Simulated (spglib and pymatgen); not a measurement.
The cell below is in an arbitrary setting: basis, origin, orientation and order of atoms are not standard.

```yaml
crystal:
  lattice:
    - [-0.47637, -1.62488, -2.88496]
    - [0.78364, -1.70416, 2.76982]
    - [-16.24994, -1.62432, 3.59806]
  atoms:
    - { symbol: Al, position: [0.18203, 0.35332, 0.41227] }
    - { symbol: Al, position: [0.84870, 0.68665, 0.91227] }
    - { symbol: Al, position: [0.84870, 0.68665, 0.29203] }
    - { symbol: Al, position: [0.18203, 0.35332, 0.03251] }
    - { symbol: Al, position: [0.18203, 0.35332, 0.79203] }
    - { symbol: Al, position: [0.84870, 0.68665, 0.53251] }
    - { symbol: C, position: [0.84870, 0.68665, 0.74954] }
    - { symbol: C, position: [0.18203, 0.35332, 0.24954] }
    - { symbol: C, position: [0.84870, 0.68665, 0.07500] }
    - { symbol: C, position: [0.18203, 0.35332, 0.91227] }
    - { symbol: C, position: [0.84870, 0.68665, 0.41227] }
    - { symbol: C, position: [0.18203, 0.35332, 0.57500] }
    - { symbol: Sc, position: [0.51537, 0.01998, 0.16227] }
    - { symbol: Sc, position: [0.51537, 0.01998, 0.66227] }
```

### Question
Determine the space group and list the independent atoms.

### Answer
Hexagonal, point group 6/mmm, Pearson symbol hP14; the primitive cell holds 14 atoms. Sites, in one of the equivalent choices of origin:

Space group P6₃/mmc (No. 194); a = b = 3.345 Å, c = 16.723 Å, α = β = 90.00°, γ = 120.00°

```json
[
 {"atom": "Sc", "site": "2a", "symmetry": "-3m.", "x": "0.0000", "y": "0.0000", "z": "0.0000"},
 {"atom": "Al", "site": "4f", "symmetry": "3m.", "x": "0.3333", "y": "0.6667", "z": "0.1298"},
 {"atom": "Al", "site": "2d", "symmetry": "-6m2", "x": "0.6667", "y": "0.3333", "z": "0.2500"},
 {"atom": "C", "site": "2c", "symmetry": "-6m2", "x": "0.3333", "y": "0.6667", "z": "0.2500"},
 {"atom": "C", "site": "4f", "symmetry": "3m.", "x": "0.6667", "y": "0.3333", "z": "0.0873"}
]
```

Coordinates from mp-4798 of the Materials Project (computed, not measured). Analysis: spglib and pymatgen, 0.01 Å.
